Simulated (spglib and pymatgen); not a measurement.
Data:

```xyz
4
Lattice="-1.8530 1.8530 3.0048 1.8530 -1.8530 3.0048 1.8530 1.8530 -3.0048" Properties=species:S:1:pos:R:3 pbc="T T T"
Pr     0.0000     0.0000     0.0000
H      0.0000     1.8530     1.5024
H      1.8530     0.0000     1.5024
H      0.0000     0.0000     3.0048
```

### Question
Reduce this cell to its standard setting and name the space group.

### Answer
Tetragonal, point group 4/mmm, Pearson symbol tI8; the primitive cell holds 4 atoms. Sites, in one of the equivalent choices of origin:

Space group I4/mmm (No. 139); a = b = 3.706 Å, c = 6.010 Å, α = β = γ = 90.00°

```tsv
atom	site	symmetry	x	y	z
Pr	2a	4/mmm	0.0000	0.0000	0.0000
H	4d	-4m2	0.0000	0.5000	0.2500
H	2b	4/mmm	0.0000	0.0000	0.5000
```

Structure: Materials Project mp-981547, relaxed with DFT. Analysis: spglib and pymatgen, 0.01 Å.
